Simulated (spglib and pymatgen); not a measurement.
```cif
data_Hg12K8S32Sn8
_chemical_formula_sum 'K8 Sn8 Hg12 S32'
_space_group_name_H-M_alt 'Aea2'
_space_group_IT_number 41
_space_group_name_Hall 'A 2 -2ab'
_cell_length_a 20.04598
_cell_length_b 10.02957
_cell_length_c 8.91898
_cell_angle_alpha 90.000
_cell_angle_beta 90.000
_cell_angle_gamma 90.000
loop_
_atom_site_label
_atom_site_type_symbol
_atom_site_symmetry_multiplicity
_atom_site_Wyckoff_symbol
_atom_site_fract_x
_atom_site_fract_y
_atom_site_fract_z
_atom_site_occupancy
K1 K 8 b 0.11770 0.29380 0.15330 1
Sn1 Sn 8 b 0.36400 0.28670 0.16210 1
Hg1 Hg 8 b 0.24700 0.03960 0.35230 1
Hg2 Hg 4 a 0.00000 0.00000 0.01560 1
S1 S 8 b 0.36700 0.08550 0.31610 1
S2 S 8 b 0.37190 0.48780 0.31450 1
S3 S 8 b 0.46710 0.27240 0.01220 1
S4 S 8 b 0.26710 0.28740 0.00840 1
```

Task: Do the factor-group analysis of the Γ-point phonons.

Result: Point group mm2, 30 atoms in the primitive cell, 90 modes. Γ = 22A1 + 22A2 + 23B1 + 23B2. Acoustic: A1 + B1 + B2. IR active: 21A1 + 22B1 + 22B2. Raman active: 21A1 + 22A2 + 22B1 + 22B2. Silent: none. (Labels as in phonopy's character tables, standard setting.)

The structure is the DFT-relaxed one (GGA, GGA+U or r2SCAN) of Materials Project entry mp-18115. By spglib and pymatgen, symprec 0.01 Å.
